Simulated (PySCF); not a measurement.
Gas-phase reaction: Si2H6 + 2 SiH → 4 SiH2

Method: PySCF energies plus ideal-gas RRHO corrections (1 bar). † marks an energy on the PBE0/def2-TZVP geometry and frequencies. CCSD(T) freezes the core. Open shells (unrestricted): SiH (multiplicity 2); the rest are closed-shell singlets. Spin-orbit splitting is ignored; it lowers the true energy and changes the entropy of SiH. B3LYP is the form with VWN-RPA correlation. CCSD(T) isn't extrapolated to the basis-set limit. Warning, large T1 diagnostic: SiH (CCSD(T)/def2-TZVPP†).

CCSD(T)/def2-TZVPP† gives ΔH°(298 K) = 256 kJ.

### Question
What do B3LYP/def2-TZVP†, PBE/def2-TZVP†, HF/def2-TZVP† give?

### Answer
B3LYP/def2-TZVP†: 252 kJ; PBE/def2-TZVP†: 279 kJ; HF/def2-TZVP†: 316 kJ. For scale, ΔH°(298 K) is 256 kJ at this level, 236 kJ at ωB97M-V/def2-TZVP†, and runs from 233 to 318 kJ over the 19 levels computed.
